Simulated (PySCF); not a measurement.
Gas-phase reaction: In(CH₃)₃ + 3 C ⇌ InH + 2 C₃H₄ (propyne)

Energies from PySCF, thermal terms from the rigid-rotor harmonic-oscillator model, ideal gas at 1 bar. † marks an energy on the PBE0/def2-TZVP geometry and frequencies. MP2 and CCSD(T) freeze the core. Open shells (unrestricted): C (multiplicity 3); the rest are closed-shell singlets. Spin-orbit splitting is ignored; it lowers the true energy and changes the entropy of C. In: scalar-relativistic def2 core potential, no spin-orbit coupling. InH: computed as isolated molecules; such fragments, hydroxides, amides, oligomers or adducts are transient or little studied in the gas. MP2 isn't extrapolated to the basis-set limit. CCSD(T) isn't extrapolated to the basis-set limit.

MP2/def2-SVP† gives ΔH°(298 K) = -1660 kJ.

Problem. What do CCSD(T)/def2-SVP†, ωB97X-V/def2-TZVP†, ωB97M-V/def2-TZVP† give?

Solution. CCSD(T)/def2-SVP†: -1599 kJ; ωB97X-V/def2-TZVP†: -1618 kJ; ωB97M-V/def2-TZVP†: -1645 kJ. For scale, ΔH°(298 K) is -1660 kJ at this level, -1645 kJ at ωB97M-V/def2-TZVP†, and runs from -1936 to -1159 kJ over the 15 levels computed.
